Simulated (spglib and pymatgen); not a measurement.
Space group R-3m, hexagonal axes (No. 166); a = b = 5.914 Å, c = 52.112 Å, α = β = 90.00°, γ = 120.00°

| atom | site | symmetry | x | y | z |
|---|---|---|---|---|---|
| Ba | 6c | 3m | 0.0000 | 0.0000 | 0.3884 |
| Ba | 6c | 3m | 0.0000 | 0.0000 | 0.1459 |
| Ba | 3a | -3m | 0.0000 | 0.0000 | 0.0000 |
| Ba | 6c | 3m | 0.0000 | 0.0000 | 0.2261 |
| Ca | 6c | 3m | 0.0000 | 0.0000 | 0.0746 |
| Mn | 6c | 3m | 0.0000 | 0.0000 | 0.4505 |
| Mn | 3b | -3m | 0.0000 | 0.0000 | 0.5000 |
| V | 6c | 3m | 0.0000 | 0.0000 | 0.3029 |
| O | 18h | .m | 0.0416 | 0.5208 | 0.1434 |
| O | 18h | .m | 0.1805 | 0.3609 | 0.0976 |
| O | 6c | 3m | 0.0000 | 0.0000 | 0.3357 |
| O | 18h | .m | 0.3475 | 0.1738 | 0.0420 |

Primitive lattice vectors (Å):
```
 2.9569   1.7072  17.3706
-2.9569   1.7072  17.3706
 0.0000  -3.4144  17.3706
```

Question: Compute the reciprocal basis b1, b2, b3 (a_i·b_j = 2π δ_ij).

Answer: rows in 1/Å:
```
 1.0625   0.6134   0.1206
-1.0625   0.6134   0.1206
 0.0000  -1.2268   0.1206
```

Zone volume 0.4715 Å⁻³.

Question: How many irreducible k-points remain of a Γ-centred 5×5×5 mesh, with time reversal?

Answer: 19 of 125.

The structure is the DFT-relaxed one (GGA, GGA+U or r2SCAN) of Materials Project entry mp-560912. Analysis: spglib and pymatgen, 0.01 Å.
